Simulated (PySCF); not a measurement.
ethyl acetate (C$_{4}$H$_{8}$O$_{2}$), singlet, geometry from GFN2-xTB. Base run: PBE/STO-3G (PySCF).

PySCF was given this input:
```python
from pyscf import gto, scf, dft

mol = gto.M(
    atom='''
C     2.15141678   -0.65506723   -0.06480777
C     1.35685148    0.62716029   -0.26658127
O     0.02889544    0.35421882   -0.71735808
C    -0.88226257    0.04545836    0.21217527
C    -2.21334633   -0.25876379   -0.42439659
O    -0.65687015    0.01512663    1.39260035
H     1.69987838   -1.25011924    0.72520772
H     2.16632352   -1.23748223   -0.98299917
H     3.17123861   -0.41088774    0.21820892
H     1.30280230    1.18978452    0.67126083
H     1.79999291    1.24691162   -1.04878491
H    -3.01450680    0.02907698    0.24983640
H    -2.27598222   -1.33164331   -0.59766200
H    -2.30190509    0.25686981   -1.37534366
''',
    basis='sto-3g',
    verbose=4,
)

mf = dft.RKS(mol)
mf.xc = 'pbe'
mf.kernel()
mf.analyze()
```

Variants of this job, named by their change:

```json
[
 {"change": "base", "ΔE vs base (µEh)": "0.0", "grid points": "163104", "electrons on the grid": "47.99999"},
 {"change": "grids.radi_method = gauss_chebyshev", "ΔE vs base (µEh)": "-0.1", "grid points": "159360", "electrons on the grid": "47.99999"},
 {"change": "grids.becke_scheme = stratmann", "ΔE vs base (µEh)": "-8.4", "grid points": "163104", "electrons on the grid": "48.00000"},
 {"change": "grids.atom_grid = (150, 974)", "ΔE vs base (µEh)": "-11.0", "grid points": "1132680", "electrons on the grid": "48.00000"},
 {"change": "grids.radi_method = mura_knowles", "ΔE vs base (µEh)": "-0.2", "grid points": "155760", "electrons on the grid": "47.99999"},
 {"change": "grids.level = 2", "ΔE vs base (µEh)": "0.3", "grid points": "110224", "electrons on the grid": "47.99999"},
 {"change": "grids.level = 5", "ΔE vs base (µEh)": "-11.2", "grid points": "446192", "electrons on the grid": "48.00000"},
 {"change": "grids.level = 7", "ΔE vs base (µEh)": "-11.0", "grid points": "920776", "electrons on the grid": "48.00000"},
 {"change": "grids.prune = dft.gen_grid.treutler_prune", "ΔE vs base (µEh)": "1.7", "grid points": "140352", "electrons on the grid": "47.99998"},
 {"change": "grids.prune = off", "ΔE vs base (µEh)": "-0.5", "grid points": "256704", "electrons on the grid": "47.99999"},
 {"change": "grids.radi_method = delley", "ΔE vs base (µEh)": "0.0", "grid points": "175488", "electrons on the grid": "47.99999"}
]
```
